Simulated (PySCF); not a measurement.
These are PBE-D3(BJ)/def2-TZVP // B3LYP-D3(BJ)/def2-TZVP in PySCF values and carry that method's errors. All species are isolated molecules in the gas phase. 

Reference species (SMILES): `IC(F)(F)F` (neutral, multiplicity 1).

| Property | Result |
|---|---|
| dipole moment | 0.60 D |

Changed species: `FC(F)(F)[SiH3]` (whole molecule; the reference has whole molecule).

Question: Predict the effect on the dipole moment.

Answer: the dipole moment increases by 1.40 D, to 2.00 D.
